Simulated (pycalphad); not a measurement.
CALPHAD calculation (pycalphad, COST 507 light-alloy database (1999)), 1 atm. No gas phase is included, though pure Zn would boil below 1177 °C. These are 1990s assessments: newer ones move some temperatures and phases. Amounts are mole fractions of atoms.

Problem. Give the equilibrium state of Cr-16.4Zn (at.%) at 277 °C.

Solution. 
```
T = 550.00 K, P = 101325 Pa, N = 1 mol of atoms
G = -16820 J/mol, H = 6296 J/mol, S = 42.03 J/(mol K)  (SER reference)
chemical potentials (J/mol): Cr -15046, Zn -25864
phase             fraction      x(Cr)      x(Zn)
BCC_A2              0.8234     1.0000   4.05e-05
CRZN13              0.1766     0.0714     0.9286
```

Problem. Give the equilibrium state of Cr-16.4Zn (at.%) at 1177 °C.

Solution. BCC_A2, fraction 0.801, with <0.01 Zn at.%; LIQUID, fraction 0.199, with 82.3 Zn at.%.

Database names, with the compositions (at.%) that they take in these runs: CRZN13: Zn 93 Cr 7. BCC_A2 is bcc.
